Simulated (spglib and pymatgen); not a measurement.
**HoAl₃: a form to analyse**

HoAl₃: cubic, a = 4.2149 Å, b = 4.2149 Å, c = 4.2149 Å, α = 90.00°, β = 90.00°, γ = 90.00°.

### Question
Give the spacings of the planes (322) and (-2 1 2) and the angle between them.

### Answer
d(322) = 1.022 Å, d(-2 1 2) = 1.405 Å, angle between normals 90.0°; both lie in the zone [2 -10 7].

### Question
Give the spacings of the planes (-2 2 3) and (3 3 -1) and the angle between them.

### Answer
d(-2 2 3) = 1.022 Å, d(3 3 -1) = 0.967 Å, angle between normals 99.6°; both lie in the zone [-11 7 -12].

### Question
Give the spacings of the planes (1 -1 1) and (212) and the angle between them.

### Answer
d(1 -1 1) = 2.433 Å, d(212) = 1.405 Å, angle between normals 54.7°; both lie in the zone [-1 0 1].

Structure: Materials Project mp-1877, relaxed with DFT. Worked out with spglib and pymatgen to 0.01 Å.
